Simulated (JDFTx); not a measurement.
An input for JDFTx (a modified build) (BaHg(110), linear PCM (GLSSA13), water, 2 M NaF; bohr, hartree) and the course of its log:

```
lattice \
  7.8967119405 0.0000000000 0.0000000000 \
  0.0000000000 11.1676371322 0.0000000000 \
  0.0000000000 0.0000000000 47.0541805032
coords-type Lattice
ion Ba 0.0000000000 0.5000000000 -0.1806234510 0
ion Ba 0.0000000000 0.0000000000 -0.0593339260 0
ion Ba 0.0000000000 0.5000000000 0.0593339260 0
ion Ba 0.0000000000 0.0000000000 0.1806234510 0
ion Hg 0.5000000000 0.0000000000 -0.1763431323 0
ion Hg 0.5000000000 0.5000000000 -0.0593339260 0
ion Hg 0.5000000000 0.0000000000 0.0593339260 0
ion Hg 0.5000000000 0.5000000000 0.1763431323 0
ion-species pseudo/ba_pbe_v1.upf
ion-species pseudo/hg_pbe_v1.upf
elec-cutoff 20 100
elec-ex-corr gga-PBE
coulomb-interaction Slab 001
coulomb-truncation-embed 0 0 0
kpoint-folding 6 4 1
elec-smearing Fermi 0.01
elec-n-bands 59
target-mu -0.040057
electronic-scf nIterations 100 energyDiffThreshold 1e-07
fluid LinearPCM
pcm-variant GLSSA13
fluid-solvent H2O
fluid-cation Na+ 2
fluid-anion F- 2
fluid-minimize nIterations 400 knormThreshold 1e-12
wavefunction read f0.wfns
elec-initial-eigenvals f0.eigenvals
elec-initial-fillings read f0.fillings
fluid-initial-state f0.fluidState
dump-name f0_u0.$VAR
dump End State Ecomponents EigStats BandEigs Forces ElecDensity IonicPositions Fillings Kpoints Dtot FluidDebug BoundCharge FluidDensity
```

```
[one cycle in 5 is shown, and the last three; fluid-solver lines are left out]
	FillingsUpdate:  mu: -0.040057000  nElectrons: 93.700030
SCF: Cycle:  0   G: -268.133536015403593   dG: +4.174e+00   |Residual|: 1.178e-01   |deigs|: 4.261e-06
	FillingsUpdate:  mu: -0.040057000  nElectrons: 88.380081
SCF: Cycle:  5   G: -272.214879220104820   dG: +7.803e-02   |Residual|: 3.226e-02   |deigs|: 2.760e-03
	FillingsUpdate:  mu: -0.040057000  nElectrons: 89.212459
SCF: Cycle: 10   G: -272.299352536843685   dG: -3.396e-02   |Residual|: 2.874e-02   |deigs|: 9.804e-03
	FillingsUpdate:  mu: -0.040057000  nElectrons: 88.732773
SCF: Cycle: 15   G: -272.323407256525797   dG: -5.508e-03   |Residual|: 1.419e-02   |deigs|: 2.457e-03
	FillingsUpdate:  mu: -0.040057000  nElectrons: 89.830352
SCF: Cycle: 20   G: -272.328406794483783   dG: -2.909e-01   |Residual|: 2.975e-02   |deigs|: 1.238e-02
	FillingsUpdate:  mu: -0.040057000  nElectrons: 91.243671
SCF: Cycle: 25   G: -270.758416394923074   dG: +4.879e-01   |Residual|: 7.456e-02   |deigs|: 2.944e-03
	FillingsUpdate:  mu: -0.040057000  nElectrons: 90.215164
SCF: Cycle: 30   G: -271.980614873890659   dG: -1.822e-01   |Residual|: 3.709e-02   |deigs|: 3.005e-03
	FillingsUpdate:  mu: -0.040057000  nElectrons: 90.008816
SCF: Cycle: 35   G: -271.959403545665396   dG: -1.634e-01   |Residual|: 3.737e-02   |deigs|: 5.541e-03
	FillingsUpdate:  mu: -0.040057000  nElectrons: 88.298323
SCF: Cycle: 40   G: -272.309020182707911   dG: -6.606e-04   |Residual|: 1.200e-02   |deigs|: 7.773e-04
	FillingsUpdate:  mu: -0.040057000  nElectrons: 89.435465
SCF: Cycle: 45   G: -272.262113720737773   dG: -4.438e-02   |Residual|: 2.550e-02   |deigs|: 1.895e-03
	FillingsUpdate:  mu: -0.040057000  nElectrons: 86.570288
SCF: Cycle: 50   G: -270.557438415373440   dG: -6.229e+00   |Residual|: 7.820e-02   |deigs|: 4.225e-02
	FillingsUpdate:  mu: -0.040057000  nElectrons: 88.483452
SCF: Cycle: 55   G: -272.271143288287703   dG: -2.707e+00   |Residual|: 2.083e-02   |deigs|: 1.699e-02
	FillingsUpdate:  mu: -0.040057000  nElectrons: 88.852129
SCF: Cycle: 60   G: -272.303480097713816   dG: -1.447e-02   |Residual|: 1.264e-02   |deigs|: 1.337e-03
	FillingsUpdate:  mu: -0.040057000  nElectrons: 89.320871
SCF: Cycle: 65   G: -272.332739158930565   dG: -5.320e-02   |Residual|: 1.271e-02   |deigs|: 3.169e-03
	FillingsUpdate:  mu: -0.040057000  nElectrons: 90.204836
SCF: Cycle: 70   G: -272.232652615087034   dG: -1.422e-01   |Residual|: 2.470e-02   |deigs|: 2.318e-03
	FillingsUpdate:  mu: -0.040057000  nElectrons: 90.729079
SCF: Cycle: 75   G: -272.139183354387512   dG: +1.422e-01   |Residual|: 3.037e-02   |deigs|: 3.145e-03
	FillingsUpdate:  mu: -0.040057000  nElectrons: 88.053003
SCF: Cycle: 80   G: -272.136328062737562   dG: +1.942e-01   |Residual|: 2.676e-02   |deigs|: 5.457e-03
	FillingsUpdate:  mu: -0.040057000  nElectrons: 89.159807
SCF: Cycle: 85   G: -272.332985438288176   dG: -7.165e-03   |Residual|: 1.008e-02   |deigs|: 9.343e-04
	FillingsUpdate:  mu: -0.040057000  nElectrons: 89.752167
SCF: Cycle: 90   G: -272.295142761180614   dG: -2.401e-03   |Residual|: 1.409e-02   |deigs|: 1.886e-04
	FillingsUpdate:  mu: -0.040057000  nElectrons: 89.116213
SCF: Cycle: 95   G: -272.329556326318141   dG: -2.710e-03   |Residual|: 9.771e-03   |deigs|: 2.332e-04
	FillingsUpdate:  mu: -0.040057000  nElectrons: 88.075045
SCF: Cycle: 97   G: -272.030878237468414   dG: +3.019e-01   |Residual|: 3.380e-02   |deigs|: 6.826e-03
	FillingsUpdate:  mu: -0.040057000  nElectrons: 89.017843
SCF: Cycle: 98   G: -272.263000939969004   dG: -2.321e-01   |Residual|: 2.288e-02   |deigs|: 3.757e-03
	FillingsUpdate:  mu: -0.040057000  nElectrons: 89.272197
SCF: Cycle: 99   G: -272.313594440153565   dG: -5.059e-02   |Residual|: 1.790e-02   |deigs|: 1.395e-03
SCF: None of the convergence criteria satisfied after 100 iterations.
IonicMinimize: Iter:   0  G: -272.313594440153565  |grad|_K:  0.000e+00
IonicMinimize: Converged (|grad|_K<1.000000e-04).
```

This run gave no converged result. The electronic loop ended without meeting its threshold, so the last energy, electron count and forces aren't results.
